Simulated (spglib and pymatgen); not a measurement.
Space group P4/mbm (No. 127); a = 9.365 Å, b = 9.365 Å, c = 3.044 Å, α = 90.00°, β = 90.00°, γ = 90.00°

```csv
atom,site,symmetry,x,y,z
Sc,4g,m.2m,0.3237,0.1763,0.0000
Fe,2a,4/m..,0.0000,0.0000,0.0000
B,4g,m.2m,0.1247,0.3753,0.0000
Ir,2c,m.mm,0.0000,0.5000,0.5000
Ir,8j,m..,0.0696,0.2156,0.5000
```

Problem. What layers does a cut along (110) meet, and what is the surface unit cell?

Solution. Surface mesh 3.044 Å × 13.245 Å, angle 90.0°, area 40.32 Å². The stacking repeats (up to a lateral shift) every 6.622 Å. Layers (atoms within 0.1 Å grouped), per mesh:

```csv
layer,height (Å),atoms,gap to next (Å)
1,0.00,Ir2,0.23
2,0.23,B,0.69
3,0.92,Sc Ir2,0.97
4,1.89,Fe2,0.97
5,2.86,Ir2 Sc,0.69
6,3.55,B,0.23
7,3.78,Ir2,1.42
8,5.20,B2 Ir2 Sc2,1.42
```

Structure: Materials Project mp-22425, relaxed with DFT. (spglib and pymatgen; tolerance 0.01 Å.)
